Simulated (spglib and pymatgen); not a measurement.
Space group P4/nmm, origin choice 1 (No. 129); a = 4.4688 Å, b = 4.4688 Å, c = 9.7471 Å, α = 90.00°, β = 90.00°, γ = 90.00°

```tsv
atom	site	symmetry	x	y	z
Sm	2c	4mm	0.5000	0.0000	0.2510
Sb	2a	-4m2	0.0000	0.0000	0.0000
Sb	2c	4mm	0.0000	0.5000	0.3468
Pd	2b	-4m2	0.5000	0.5000	0.5000
```

Question: Describe the stacking of atomic layers parallel to (100) and the surface mesh of an ideal cut.

Answer: Surface mesh 4.469 Å × 9.747 Å, angle 90.0°, area 43.56 Å². The stacking repeats (up to a lateral shift) every 4.469 Å. Layers (atoms within 0.1 Å grouped), per mesh:

```json
[
 {"layer": "1", "height (Å)": "0.00", "atoms": "Pd Sb2 Sm", "gap to next (Å)": "2.23"},
 {"layer": "2", "height (Å)": "2.23", "atoms": "Pd Sb2 Sm", "gap to next (Å)": "2.23"}
]
```

Coordinates from mp-1078805 of the Materials Project (computed, not measured). By spglib and pymatgen, symprec 0.01 Å.
